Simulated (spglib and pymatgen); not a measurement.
This cell was written in a non-standard basis with a shifted origin.

```
Nb4FeTe4
1.0
   -0.70790     4.61841    -1.43860
    0.70793    -0.66022   -19.08149
  -11.92661     3.56456    17.31224
Fe Nb Te
4 16 16
Cartesian
 -7.79895   2.31770  -3.87182
 -2.18860   2.83816 -13.24523
 -8.15190   4.62044  -4.58911
 -1.83564   0.53542 -12.52794
-11.44623   3.49695   5.87374
 -9.19179   3.88117  -2.30896
  0.10875   1.71035 -13.85458
 -5.37703   1.31983  -4.10207
 -6.02021   4.11023  -3.13425
 -7.09968   1.90170  -1.38641
 -6.75906   3.05698  -6.15197
 -4.13299   1.66324 -11.91859
 -3.62266   1.58936   4.20674
 -1.50674   3.47940 -15.68720
 -9.55910   5.69667  12.00697
-10.63857   3.48814  13.75480
 -1.10951   2.44444 -10.89843
-11.28175   6.27854  14.72263
 -5.21255   4.10141   4.74682
 -3.22540   4.51260 -11.52458
 -6.70460   4.61290   7.12306
 -0.56345   0.79304 -16.46871
-10.39965   6.48637  -1.65782
-10.28864   6.20362   5.68662
 -0.45926   1.77912  -5.04752
 -6.25910   5.07019  -8.24171
 -4.27291   2.25469  -1.64416
 -9.95418   2.98547   3.49750
 -4.14184   3.73723  -5.25602
 -0.12535   0.67326  -8.76199
 -7.07804   6.01316   3.49533
 -9.55126   2.85776  11.19603
 -0.59033   0.29658  -1.43567
 -4.60682   3.36054   2.07031
 -7.10752   4.74061  -0.57547
 -3.46079   2.58055  -9.30447
```

Determine the space group and list the independent atoms.

Orthorhombic, point group mmm, Pearson symbol oP36; the primitive cell holds 36 atoms. Sites, in one of the equivalent choices of origin:

Space group Pbam (No. 55); a = 10.6548 Å, b = 18.4700 Å, c = 4.8888 Å, α = β = γ = 90.00°

```csv
atom,site,symmetry,x,y,z
Nb,4h,..m,0.0657,0.1192,0.5000
Nb,4h,..m,0.2915,0.4626,0.5000
Nb,4g,..m,0.1939,0.0585,0.0000
Nb,4g,..m,0.3992,0.3892,0.0000
Fe,4e,..2,0.0000,0.0000,0.2493
Te,4g,..m,0.1440,0.4352,0.0000
Te,4h,..m,0.3286,0.3102,0.5000
Te,4h,..m,0.3320,0.0996,0.5000
Te,4g,..m,0.1102,0.2051,0.0000
```

The structure is the DFT-relaxed one (GGA, GGA+U or r2SCAN) of Materials Project entry mp-1198610. Analysis: spglib and pymatgen, 0.01 Å.
